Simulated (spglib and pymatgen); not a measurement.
Zr₅NiSb₃ in P6₃/mcm

Space group P6₃/mcm (No. 193); a = b = 8.608 Å, c = 5.795 Å, α = β = 90.00°, γ = 120.00°

```json
[
 {"atom": "Zr", "site": "6g", "symmetry": "m2m", "x": "0.2548", "y": "0.2548", "z": "0.2500"},
 {"atom": "Zr", "site": "4d", "symmetry": "3.2", "x": "0.3333", "y": "0.6667", "z": "0.0000"},
 {"atom": "Ni", "site": "2b", "symmetry": "-3.m", "x": "0.0000", "y": "0.0000", "z": "0.0000"},
 {"atom": "Sb", "site": "6g", "symmetry": "m2m", "x": "0.6115", "y": "0.6115", "z": "0.2500"}
]
```

Problem. How many optical modes are there at Γ, of which symmetry, and which show in IR and Raman spectra?

Solution. Point group 6/mmm, 18 atoms in the primitive cell, 54 modes. Γ = 2A1g + 3A2g + B1g + 2B2g + 3E1g + 5E2g + 4A2u + 4B1u + 2B2u + 6E1u + 4E2u. Acoustic: A2u + E1u. IR active: 3A2u + 5E1u. Raman active: 2A1g + 3E1g + 5E2g. Silent: 3A2g + B1g + 2B2g + 4B1u + 2B2u + 4E2u. (Labels as in phonopy's character tables, standard setting.)

Problem. Can this crystal be polar, piezoelectric or chiral, and how many independent tensor components has it?

Solution. 
```
Item                                                                                   Result
------------------------  -------------------------------------------------------------------
Point group                                                                             6/mmm
Centre of inversion                                                                       yes
Chiral (Sohncke) group                                                                     no
Spontaneous polarisation                                                            forbidden
Dielectric tensor                                       2 independent; non-zero ε11, ε22, ε33
Piezoelectric tensor                                                                 all zero
Elastic tensor            5 independent; non-zero C11, C12, C13, C22, C23, C33, C44, C55, C66
```

(Cartesian frame: a along x, b in the xy plane; Voigt indices.)

The structure is the DFT-relaxed one (GGA, GGA+U or r2SCAN) of Materials Project entry mp-1106076. (spglib and pymatgen; tolerance 0.01 Å.)
